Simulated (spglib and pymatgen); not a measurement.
## GdMgAu in P-62m

```cif
data_Au3Gd3Mg3
_chemical_formula_sum 'Gd3 Mg3 Au3'
_space_group_name_H-M_alt 'P-62m'
_space_group_IT_number 189
_space_group_name_Hall 'P -6 -2'
_cell_length_a 7.48284
_cell_length_b 7.48284
_cell_length_c 4.27714
_cell_angle_alpha 90.000
_cell_angle_beta 90.000
_cell_angle_gamma 120.000
loop_
_atom_site_label
_atom_site_type_symbol
_atom_site_symmetry_multiplicity
_atom_site_Wyckoff_symbol
_atom_site_fract_x
_atom_site_fract_y
_atom_site_fract_z
_atom_site_occupancy
Gd1 Gd 3 f 0.00000 0.41268 0.00000 1
Mg1 Mg 3 g 0.24280 0.24280 0.50000 1
Au1 Au 1 a 0.00000 0.00000 0.00000 1
Au2 Au 2 d 0.33333 0.66667 0.50000 1
```

### Question
Describe the stacking of atomic layers parallel to (001) and the surface mesh of an ideal cut.

### Answer
Surface mesh 7.483 Å × 7.483 Å, angle 120.0°, area 48.49 Å². The stacking repeats (up to a lateral shift) every 4.277 Å. Layers (atoms within 0.1 Å grouped), per mesh:

```
layer  height (Å)    atoms  gap to next (Å)
-----  ----------  -------  ---------------
1            0.00  Au2 Mg3             2.14
2            2.14   Au Gd3             2.14
```

Coordinates from mp-580154 of the Materials Project (computed, not measured). Worked out with spglib and pymatgen to 0.01 Å.
